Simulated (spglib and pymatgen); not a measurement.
Space group P-6m2 (No. 187); a = b = 4.9572 Å, c = 10.9196 Å, α = β = 90.00°, γ = 120.00°

```
atom  site  symmetry       x       y       z
----  ----  --------  ------  ------  ------
Li      2g       3m.  0.0000  0.0000  0.1959
Li      1d      -6m2  0.3333  0.6667  0.5000
Yb      2i       3m.  0.6667  0.3333  0.3335
Yb      1e      -6m2  0.6667  0.3333  0.0000
Pb      2h       3m.  0.3333  0.6667  0.1549
Pb      1b      -6m2  0.0000  0.0000  0.5000
```

All Li atoms are moved by 0.15 Å along [010], the rest is kept.

Q: What space group results, and how do the sites split?

A: Monoclinic, point group m (order 2, from 12), Pearson symbol mP9. Sites in one of the equivalent settings:

Space group Pm (No. 6); a = c = 4.9572 Å, b = 10.9196 Å, α = γ = 90.00°, β = 120.00°

```
atom  site  symmetry       x       y       z
----  ----  --------  ------  ------  ------
Li      2c         1  0.0000  0.1959  0.0303
Li      1b         m  0.3333  0.5000  0.6969
Yb      2c         1  0.6667  0.3335  0.3333
Yb      1a         m  0.6667  0.0000  0.3333
Pb      2c         1  0.3333  0.1549  0.6667
Pb      1b         m  0.0000  0.5000  0.0000
```

Structure: Materials Project mp-21242, relaxed with DFT. Analysis: spglib and pymatgen, 0.01 Å.
